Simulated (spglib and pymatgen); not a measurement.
# YbO: one structure

This cell was written in a non-standard basis with a shifted origin.

```yaml
crystal:
  lattice:
    - [-0.13280, -3.23872, -0.87741]
    - [-2.73918, 1.11867, -3.71470]
    - [2.93879, 4.49984, 2.22380]
  atoms:
    - { symbol: O, position: [0.06750, 0.76743, 0.62730] }
    - { symbol: Yb, position: [0.06750, 0.26743, 0.62730] }
```

**Question.** Determine the space group and list the independent atoms.

**Answer.** Cubic, point group m-3m, Pearson symbol cF8, rock salt structure; the primitive cell holds 2 atoms. Sites, in one of the equivalent choices of origin:

Space group Fm-3m (No. 225); a = 4.7491 Å, b = 4.7491 Å, c = 4.7491 Å, α = 90.00°, β = 90.00°, γ = 90.00°

| atom | site | symmetry | x | y | z |
|---|---|---|---|---|---|
| Yb | 4a | m-3m | 0.0000 | 0.0000 | 0.0000 |
| O | 4b | m-3m | 0.5000 | 0.5000 | 0.5000 |

Coordinates from mp-1216 of the Materials Project (computed, not measured). By spglib and pymatgen, symprec 0.01 Å.
